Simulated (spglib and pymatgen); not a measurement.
## NaLaS2 in R-3m

Space group R-3m, hexagonal axes (No. 166); a = 4.2170 Å, b = 4.2170 Å, c = 19.8515 Å, α = 90.00°, β = 90.00°, γ = 120.00°

| atom | site | symmetry | x | y | z |
|---|---|---|---|---|---|
| Na | 3b | -3m | 0.0000 | 0.0000 | 0.5000 |
| La | 3a | -3m | 0.0000 | 0.0000 | 0.0000 |
| S | 6c | 3m | 0.0000 | 0.0000 | 0.2544 |

Question: Expand the sites to the full conventional cell.

Answer: 12 atoms, in fractional coordinates:

```json
[
 {"atom": "Na", "x": "0.0000", "y": "0.0000", "z": "0.5000"},
 {"atom": "Na", "x": "0.3333", "y": "0.6667", "z": "0.1667"},
 {"atom": "Na", "x": "0.6667", "y": "0.3333", "z": "0.8333"},
 {"atom": "La", "x": "0.0000", "y": "0.0000", "z": "0.0000"},
 {"atom": "La", "x": "0.3333", "y": "0.6667", "z": "0.6667"},
 {"atom": "La", "x": "0.6667", "y": "0.3333", "z": "0.3333"},
 {"atom": "S", "x": "0.0000", "y": "0.0000", "z": "0.2544"},
 {"atom": "S", "x": "0.0000", "y": "0.0000", "z": "0.7456"},
 {"atom": "S", "x": "0.3333", "y": "0.6667", "z": "0.4123"},
 {"atom": "S", "x": "0.3333", "y": "0.6667", "z": "0.9211"},
 {"atom": "S", "x": "0.6667", "y": "0.3333", "z": "0.0789"},
 {"atom": "S", "x": "0.6667", "y": "0.3333", "z": "0.5877"}
]
```

Coordinates from mp-1220714 of the Materials Project (computed, not measured). Analysis: spglib and pymatgen, 0.01 Å.
